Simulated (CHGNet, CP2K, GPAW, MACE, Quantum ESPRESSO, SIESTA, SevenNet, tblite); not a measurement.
# Quantum ESPRESSO on random cubic perovskite-type alloy of BaTiO3 and PbTiO3 (40 atoms): settings compared

How far do other settings of Quantum ESPRESSO move the forces in random cubic perovskite-type alloy of BaTiO3 and PbTiO3 (40 atoms)? One run of the same program serves as the yardstick.

Calculated with Quantum ESPRESSO 7.5; the method is named at each step.

## (1) Starting point

The cell holds 40 atoms: 2 Pb, 8 Ti, 24 O and 6 Ba. Cell: a = 7.985 Å, b = 7.985 Å, c = 7.985 Å, α = 90.0°, β = 90.0°, γ = 90.0°. It derives from BaTiO3 (cubic perovskite-type), repeated 2×2×2. Cubic perovskite-type BaTiO3, 2 x 2 x 2 conventional cells, 2 of 8 Ba sites given to Pb at random (x = 0.250), lattice by Vegard's rule (cell 3.993, 3.993, 3.993, 90, 90, 90); not relaxed, displaced by a Gaussian of 0.02 Å. Then every atom was moved at random, 0.05 Å r.m.s. a Cartesian component.

The yardstick, on the same geometry:

```
method                                           : Kohn-Sham DFT, PBE, SSSP efficiency 1.3.0 pseudopotentials, plane waves (Quantum ESPRESSO 7.5); sssp-pbe-1.3.0-efficiency, cutoffs 60/480 Ry, Γ point
r.m.s. force component                           : 0.9006 eV/Å
longest force                                    : 3.204 eV/Å
pressure                                         : 5.481 GPa
gap (highest filled to lowest empty level) : 1.121 eV
time                                             : 99 s on 4 MPI ranks of Arm Neoverse V2, shared host
CPU time                                         : 6.6 min
```

## (2) PBE, gbrv-1.5, 40/200 Ry

Method: Kohn-Sham DFT, PBE, GBRV 1.5 ultrasoft pseudopotentials, plane waves.

The input, pw.in:

```
&control
  calculation = 'scf'
  pseudo_dir = './pseudo'
  outdir = './tmp'
  disk_io = 'none'
  tprnfor = .true.
  tstress = .true.
/
&system
  ibrav = 0
  nat = 40
  ntyp = 4
  ecutwfc = 40
  ecutrho = 200
  nosym = .true.
  occupations = 'smearing'
  smearing = 'fd'
  degauss = 0.003675
/
&electrons
  conv_thr = 2.0e-07
  electron_maxstep = 100
  mixing_beta = 0.4
  mixing_mode = 'plain'
  diagonalization = 'david'
/
ATOMIC_SPECIES
Pb 207.200 Pb.upf
Ti 47.867 Ti.upf
O 15.999 O.upf
Ba 137.327 Ba.upf
CELL_PARAMETERS angstrom
7.98500 0.00000 0.00000
0.00000 7.98500 0.00000
0.00000 0.00000 7.98500
ATOMIC_POSITIONS crystal
Pb 0.99199 0.00141 0.00052
Ti 0.25857 0.24873 0.24745
O 0.25861 0.24031 0.00200
O 0.99534 0.24578 0.24627
O 0.25453 0.01034 0.25783
Ba 0.98532 0.99659 0.51070
Ti 0.24488 0.24780 0.75395
O 0.24318 0.25705 0.50582
O 0.00331 0.24981 0.74871
O 0.25259 0.98538 0.75186
Ba 0.00929 0.50695 0.99380
Ti 0.24830 0.73687 0.24638
O 0.24762 0.74741 0.99187
O 0.01037 0.75281 0.24944
O 0.24885 0.49682 0.24881
Ba 0.99383 0.51010 0.48747
Ti 0.24329 0.75029 0.75061
O 0.25660 0.74949 0.50483
O 0.01063 0.76202 0.75209
O 0.25530 0.50060 0.75386
Pb 0.49862 0.00016 0.99510
Ti 0.75801 0.23593 0.25159
O 0.73565 0.25701 0.00207
O 0.50259 0.24196 0.23581
O 0.75011 0.00404 0.25142
Ba 0.51469 0.99775 0.49475
Ti 0.74230 0.24611 0.74944
O 0.75205 0.25774 0.50286
O 0.49647 0.24358 0.74476
O 0.73946 0.99230 0.75880
Ba 0.49111 0.50075 0.00009
Ti 0.75471 0.75079 0.25950
O 0.73985 0.75812 0.97993
O 0.49541 0.75469 0.25433
O 0.74478 0.50512 0.24706
Ba 0.50633 0.50679 0.49350
Ti 0.75079 0.74103 0.75290
O 0.75747 0.74596 0.49962
O 0.49104 0.76175 0.74390
O 0.76138 0.48962 0.76031
K_POINTS gamma
```

Started as:

```console
> OMP_NUM_THREADS=1 pw.x -in pw.in > output.txt
```

What it wrote:

```text
Program PWSCF
     gamma-point specific algorithms are used
     sticks:   dense  smooth     PW     G-vecs:    dense   smooth      PW
     Sum        3605    2893    725               163551   117377   14771
     bravais-lattice index     =            0
     lattice parameter (alat)  =      15.0895  a.u.
     unit-cell volume          =    3435.7485 (a.u.)^3
     number of atoms/cell      =           40
     number of atomic types    =            4
     number of electrons       =       328.00
     number of Kohn-Sham states=          197
     kinetic-energy cutoff     =      40.0000  Ry
     charge density cutoff     =     200.0000  Ry
     scf convergence threshold =      2.0E-07
     mixing beta               =       0.4000
     number of iterations used =            8  plain     mixing
     Exchange-correlation= SLA  PW   PBE  PBE
                           (   1   4   3   4   0   0   0)
     crystal axes: (cart. coord. in units of alat)
               a(1) = (   1.000000   0.000000   0.000000 )
               a(2) = (   0.000000   1.000000   0.000000 )
               a(3) = (   0.000000   0.000000   1.000000 )
     reciprocal axes: (cart. coord. in units 2 pi/alat)
               b(1) = (  1.000000  0.000000  0.000000 )
               b(2) = (  0.000000  1.000000  0.000000 )
               b(3) = (  0.000000  0.000000  1.000000 )
     PseudoPot. # 1 for Pb:
     Pseudo is Ultrasoft + core correction, Zval = 14.0
     PseudoPot. # 2 for Ti:
     Pseudo is Ultrasoft + core correction, Zval = 12.0
     PseudoPot. # 3 for O :
     Pseudo is Ultrasoft + core correction, Zval =  6.0
     PseudoPot. # 4 for Ba:
     Pseudo is Ultrasoft + core correction, Zval = 10.0
     atomic species   valence    mass     pseudopotential
     Pb               14.00   207.20000     Pb( 1.00)
     Ti               12.00    47.86700     Ti( 1.00)
     O                 6.00    15.99900     O ( 1.00)
     Ba               10.00   137.32700     Ba( 1.00)
     No symmetry found
   Cartesian axes
     number of k points=     1  Fermi-Dirac smearing, width (Ry)=  0.0037
                       cart. coord. in units 2pi/alat
        k(    1) = (   0.0000000   0.0000000   0.0000000), wk =   2.0000000
     Dense  grid:    81776 G-vectors     FFT dimensions: (  72,  72,  72)
     Smooth grid:    58689 G-vectors     FFT dimensions: (  64,  64,  64)
     Check: negative core charge=   -0.000006
     Initial potential from superposition of free atoms
     starting charge     319.9049, renormalised to     328.0000
     negative rho (up, down):  6.240E-01 0.000E+00
     Starting wfcs are  272 randomized atomic wfcs
     Self-consistent Calculation
     iteration #  1     ecut=    40.00 Ry     beta= 0.40
     negative rho (up, down):  5.973E-01 0.000E+00
     total energy              =   -2481.19615229 Ry
     estimated scf accuracy    <       8.16588908 Ry
     iteration #  2     ecut=    40.00 Ry     beta= 0.40
     negative rho (up, down):  5.880E-01 0.000E+00
     total energy              =   -2478.99490050 Ry
     estimated scf accuracy    <      27.47976282 Ry
     iteration #  3     ecut=    40.00 Ry     beta= 0.40
     negative rho (up, down):  5.781E-01 0.000E+00
     total energy              =   -2483.64717950 Ry
     estimated scf accuracy    <       2.16947433 Ry
     iteration #  4     ecut=    40.00 Ry     beta= 0.40
     negative rho (up, down):  5.707E-01 0.000E+00
     total energy              =   -2483.68410899 Ry
     estimated scf accuracy    <       0.92464102 Ry
     iteration #  5     ecut=    40.00 Ry     beta= 0.40
     negative rho (up, down):  5.638E-01 0.000E+00
     total energy              =   -2483.61696034 Ry
     estimated scf accuracy    <       0.42009122 Ry
     iteration #  6     ecut=    40.00 Ry     beta= 0.40
[...]
total energy              =   -2483.63695167 Ry
     estimated scf accuracy    <       0.05278068 Ry
[...]
total energy              =   -2483.64811592 Ry
[...]
iteration # 13     ecut=    40.00 Ry     beta= 0.40
[...]
total energy              =   -2483.64811900 Ry
     estimated scf accuracy    <       0.00000216 Ry
     iteration # 14     ecut=    40.00 Ry     beta= 0.40
[...]
total energy              =   -2483.64811934 Ry
     estimated scf accuracy    <       0.00000060 Ry
     iteration # 15     ecut=    40.00 Ry     beta= 0.40
     negative rho (up, down):  5.579E-01 0.000E+00
     End of self-consistent calculation
          k = 0.0000 0.0000 0.0000 (  7386 PWs)   bands (ev):
   -47.0739 -46.6178 -46.5276 -46.5069 -46.4313 -46.3180 -46.2815 -45.7226
   -23.3431 -23.2872 -23.2585 -22.8981 -22.8639 -22.8411 -22.8010 -22.7782
   -22.7668 -22.7605 -22.7481 -22.7243 -22.7087 -22.6724 -22.6517 -22.5665
   -22.5540 -22.5333 -22.5237 -22.5194 -22.4988 -22.0595 -22.0246 -22.0124
   -14.3705 -14.2700 -14.2214 -14.2016 -14.0140 -13.9608  -7.0439  -6.8364
    -6.7579  -6.5042  -6.4099  -6.3554  -6.1539  -6.0944  -6.0377  -5.9025
[...]
12.2728  12.3046  13.4252  13.5029  13.5763  13.6565  13.6908  13.7214
    13.7347  13.7656  13.7920  13.8558  13.8993  13.9859  14.0181  14.0717
    14.1549  14.2411  14.2527  14.2761  14.3329  14.3701  14.5541  14.5987
    14.6336  14.9082  15.1354  15.2341  15.5922
     the Fermi energy is    11.3235 ev
!    total energy              =   -2483.64811945 Ry
     estimated scf accuracy    <       0.00000009 Ry
     smearing contrib. (-TS)   =      -0.00000313 Ry
     internal energy E=F+TS    =   -2483.64811632 Ry
     The total energy is F=E-TS. E is the sum of the following terms:
     one-electron contribution =    -614.46530650 Ry
     hartree contribution      =     511.15211683 Ry
     xc contribution           =    -614.45630053 Ry
     ewald contribution        =   -1765.87862611 Ry
     convergence has been achieved in  15 iterations
     negative rho (up, down):  5.579E-01 0.000E+00
     Forces acting on atoms (cartesian axes, Ry/au):
     atom    1 type  1   force =     0.02135581    0.00616344   -0.01347349
     atom    2 type  2   force =     0.03473136   -0.11644334    0.02667047
     atom    3 type  3   force =    -0.02351826    0.02032577   -0.01089271
     atom    4 type  3   force =    -0.03320087    0.01801715   -0.01462476
     atom    5 type  3   force =    -0.02115859    0.01331918    0.00323958
     atom    6 type  4   force =     0.07151067    0.02316413   -0.00604987
[...]
atom   38 type  3   force =    -0.00673089    0.01753092   -0.05438753
     atom   39 type  3   force =     0.09373167   -0.02352774   -0.01096217
     atom   40 type  3   force =    -0.00343419    0.04454387   -0.02008824
     Total force =     0.385125     Total SCF correction =     0.001012
     Computing stress (Cartesian axis) and pressure
     negative rho (up, down):  5.579E-01 0.000E+00
          total   stress  (Ry/bohr**3)                   (kbar)     P=       61.83
   0.00040962  -0.00000019   0.00000155           60.26       -0.03        0.23
  -0.00000019   0.00043366  -0.00001625           -0.03       63.79       -2.39
   0.00000155  -0.00001625   0.00041767            0.23       -2.39       61.44
     Message from routine punch:
     Nothing written, as per user request (disk_io='none')
```

Wall time 1.8 min (1 thread of Arm Neoverse V2, shared host); peak memory 0.68 GiB.

Banners, paths, timers and routine set-up lines are dropped from the logs unmarked, and long logs keep their key lines alone; longer cuts are marked.

Against the reference:

- r.m.s. force component: 0.9039 eV/Å
- r.m.s. difference of force components: 13.16 meV/Å
- longest difference of force vectors: 50.16 meV/Å
- force difference over r.m.s. force: 1.461 %
- slope of forces against the reference's: 1.004
- correlation of force components: 0.9999
- gap (highest filled to lowest empty level): 1.129 eV
- gap difference: 0.0072 eV
- pressure: 6.183 GPa
- pressure difference: 0.7017 GPa

Length of the force difference by element (eV/Å):

| element | atoms | mean | most |
| --- | --- | --- | --- |
| Ba | 6 | 0.019 | 0.025 |
| O | 24 | 0.022 | 0.050 |
| Pb | 2 | 0.0094 | 0.014 |
| Ti | 8 | 0.019 | 0.027 |

Levels nearest the highest filled one (eV from it): -0.86, -0.85, -0.76, -0.55, -0.51, -0.47, -0.43, -0.39, -0.22, -0.14, -0.06, 0.00, 1.13, 1.21, 1.26, 1.49, 1.52, 1.55, 2.67, 2.75, 2.82, 2.90, 2.93, 2.96.

Local excerpt of 13 atoms (numbers count through the whole input) about Pb21, one of the 2 Pb atoms; x, y, z are measured from there.

| atom | x | y | z | distance (Å) | bonds | Fx | Fy | Fz (eV/Å) |
| --- | --- | --- | --- | --- | --- | --- | --- | --- |
| Pb21 | 0.00 | 0.00 | 0.00 | 0.00 | 8 | -0.34 | -0.05 | -0.31 |
| O30 | 1.92 | -0.06 | -1.89 | 2.69 | 6 | 1.00 | 1.35 | -0.53 |
| O3 | -1.92 | 1.92 | 0.06 | 2.71 | 5 | -0.60 | 0.52 | -0.28 |
| O24 | 0.03 | 1.93 | 1.92 | 2.72 | 6 | -0.45 | 0.72 | 0.65 |
| O33 | 1.93 | -1.93 | -0.12 | 2.73 | 6 | 0.55 | -0.24 | 1.27 |
| O10 | -1.96 | -0.12 | -1.94 | 2.77 | 5 | 0.16 | 2.12 | 0.17 |
| O39 | -0.06 | -1.90 | -2.01 | 2.77 | 6 | 2.41 | -0.60 | -0.28 |
| O29 | -0.02 | 1.94 | -2.00 | 2.79 | 6 | 1.03 | 0.11 | -0.12 |
| O23 | 1.89 | 2.05 | 0.06 | 2.79 | 5 | 0.52 | 0.03 | -0.10 |
| O13 | -2.00 | -2.02 | -0.03 | 2.84 | 4 | 0.29 | 0.03 | 2.47 |
| O34 | -0.03 | -1.96 | 2.07 | 2.85 | 5 | 0.92 | 0.24 | -0.48 |
| O5 | -1.95 | 0.08 | 2.10 | 2.86 | 4 | -0.54 | 0.34 | 0.08 |
| O25 | 2.01 | 0.03 | 2.05 | 2.87 | 5 | 0.00 | -1.12 | -0.15 |

Forces lie 1.5 % from the reference's, at 0.28 times its CPU time (on 1 against 4 cores).

## (3) PBE, sssp-1.3.0-efficiency, 60/480 Ry, rmm-davidson

Method: Kohn-Sham DFT, PBE, SSSP efficiency 1.3.0 pseudopotentials, plane waves.

The pseudopotential files are exchanged too: ./pseudo now holds the set sssp-pbe-1.3.0-efficiency.

Changes to pw.in since step 2:

```diff
@@ -12,4 +12,4 @@
   ntyp = 4
-  ecutwfc = 40
-  ecutrho = 200
+  ecutwfc = 60
+  ecutrho = 480
   nosym = .true.
@@ -24,3 +24,3 @@
   mixing_mode = 'plain'
-  diagonalization = 'david'
+  diagonalization = 'rmm-davidson'
 /
```

Started as:

```console
> OMP_NUM_THREADS=1 mpirun -np 2 pw.x -in pw.in > output.txt
```

What it wrote:

```text
[banner, memory and clock lines left out]
Program PWSCF
     gamma-point specific algorithms are used
[... lines left out ...]
     total energy              =   -6311.83205695 Ry
[... lines left out ...]
     total energy              =   -6316.67474874 Ry
[... lines left out ...]
     total energy              =   -6316.71633231 Ry
[... lines left out ...]
     total energy              =   -6316.71633214 Ry
[... lines left out ...]
     the Fermi energy is    11.3141 ev
!    total energy              =   -6316.71633223 Ry
[... lines left out ...]
     The total energy is F=E-TS. E is the sum of the following terms:
[... lines left out ...]
     convergence has been achieved in  31 iterations
[... lines left out ...]
     atom    1 type  1   force =     0.02149357    0.00613630   -0.01340387
     atom    2 type  2   force =     0.03514474   -0.11667367    0.02634828
     atom    3 type  3   force =    -0.02349454    0.02147416   -0.01080359
[...]
atom   39 type  3   force =     0.09336184   -0.02377867   -0.01160024
     atom   40 type  3   force =    -0.00330274    0.04431296   -0.01997815
     Total force =     0.383774     Total SCF correction =     0.000907
     Computing stress (Cartesian axis) and pressure
     negative rho (up, down):  1.031E-02 0.000E+00
          total   stress  (Ry/bohr**3)                   (kbar)     P=       54.88
   0.00036242  -0.00000034   0.00000152           53.31       -0.05        0.22
  -0.00000034   0.00038609  -0.00001541           -0.05       56.80       -2.27
   0.00000152  -0.00001541   0.00037068            0.22       -2.27       54.53
     Message from routine punch:
     Nothing written, as per user request (disk_io='none')
```

Wall time 4.3 min (2 MPI ranks); peak memory 1.5 GiB; 8.5 min of CPU time.

Against the reference:

```
r.m.s. force component                           : 0.9008 eV/Å
r.m.s. difference of force components            : 0.644 meV/Å
longest difference of force vectors              : 3.571 meV/Å
force difference over r.m.s. force               : 0.0715 %
slope of forces against the reference's          : 1
correlation of force components                  : 1
gap (highest filled to lowest empty level) : 1.121 eV
gap difference                                   : -0.0001 eV
pressure                                         : 5.488 GPa
pressure difference                              : 0.0067 GPa
energy less the same-level run's                 : 0 meV/atom
r.m.s. force difference from the same-level run  : 0.644 meV/Å
```

Against the first run (1.5 %), the force difference from the reference is 0.071 %, at 4.7 times the CPU time (on 2 against 1 cores) (31 SCF steps against 15).

The run ends at a pressure of 5.49 GPa, with forces up to 3.2 eV/Å.

## (4) Side by side

Differences are against the plane-wave reference, forces as r.m.s. over components; share is that over the reference's r.m.s. force, slope the least-squares factor from reference forces to these. Total energies of different programs have different zeros and aren't compared.

| run | Δ force, r.m.s. (meV/Å) | share (%) | slope | Δ pressure (GPa) | Δ gap (eV) | cores | CPU time | memory (GiB) |
| --- | --- | --- | --- | --- | --- | --- | --- | --- |
| reference | - | - | - | - | - | 4 | 6.6 min | 1.7 |
| QE PBE, gbrv-1.5, 40/200 Ry | 13.2 | 1.46 | 1.004 | 0.702 | 0.0072 | 1 | 1.8 min | 0.68 |
| QE PBE, sssp-1.3.0-efficiency, 60/480 Ry, rmm-davidson | 0.644 | 0.0715 | 1.000 | 0.0067 | -1.0e-4 | 2 | 8.5 min | 1.5 |

CPU time is summed over cores on a shared host, where runs went side by side, so it is rough. Symmetry, cutoffs, thresholds, outputs and thread counts weren't matched or tuned between programs; memory under MPI is the largest rank's times the ranks.

Within one program, basis, potentials and functional, energies share a zero. Each run against its twin at the usual cutoff or grid and solver:

| run | twin | Δ energy (meV/atom) | Δ force, r.m.s. (meV/Å) | CPU time over the twin's |
| --- | --- | --- | --- | --- |
| QE PBE, sssp-1.3.0-efficiency, 60/480 Ry, rmm-davidson | sssp-1.3.0-efficiency, 60/480 Ry | 0 | 0.644 | 1.3 (this twin ran on 4 cores) |

## (5) Outcome

```yaml
nearest_in_forces: QE PBE, sssp-1.3.0-efficiency, 60/480 Ry, rmm-davidson, 0.071 %
its_cpu_time: 8.5 min
```

In words: PBE on plane waves or a grid with other potentials, cutoffs or grids differs from the reference by 1.5 % (QE PBE, gbrv-1.5, 40/200 Ry) of the r.m.s. force; this holds the reference's own error, so differences of a few per cent don't tell which side is nearer the exact PBE result. With the reference's own potentials and cutoffs, another solver or threshold moves forces by 0.071 % (QE PBE, sssp-1.3.0-efficiency, 60/480 Ry, rmm-davidson). One electronic-structure run takes under half the reference's CPU time: QE PBE, gbrv-1.5, 40/200 Ry, at 1.5 % in 1.8 min against 6.6 min. PBE gaps agree with the reference's 1.12 eV within 0.008 eV. These are spacings on the run's k-points, which needn't hold the band edges. The reference's pressure holds the uncorrected Pulay stress of its 60 Ry basis, so small pressure differences, and their order, may be the reference's own error. The host structure and its lattice constant were typed by rule, without a check against the phase diagram. The reference's pressure of 5.5 GPa belongs to a cell and atoms that aren't relaxed at this level. The electronic-structure runs sample only Γ, in a cell whose shortest periodic width is 8 Å. Spin–orbit coupling is left out, which matters for the levels of the heavy elements.

[Also dropped from logs without a mark: logging warnings of Python, and SIESTA's first energy breakdown and zero terms.]

[Logs are printed without paths, hosts, clocks, repeated set-up lines and the standing remarks that a program may print on its own settings, such as how far it seeks lower states.]

[Hosts, paths, dates, database ids (printed as entryN), source tags and the programs' standing remarks are cut or masked in the printed files.]
